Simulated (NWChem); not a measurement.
```tsv
	SMILES	formula	geometry optimised at
A	[Cl][Au]	AuCl	PBE0/def2-SVP
B	O=C/N=C/[SiH3]	C2H5NOSi	B3LYP/6-31G* (spherical d)
C	C1=N[SiH2]CO1	C2H5NOSi	B3LYP/6-31G* (spherical d)
D	N#CC[SiH2]O	C2H5NOSi	B3LYP/6-31G* (spherical d)
```

### Question
Rank by dipole moment, lowest first, as NWChem gives it at LDA (Slater exchange, VWN5)/def2-TZVP; def2 core potentials past Kr. Flexible species stand in one conformer each, which need not be the lowest.

### Answer
C (1.88 D), A (3.13 D), B (4.00 D), D (4.67 D)
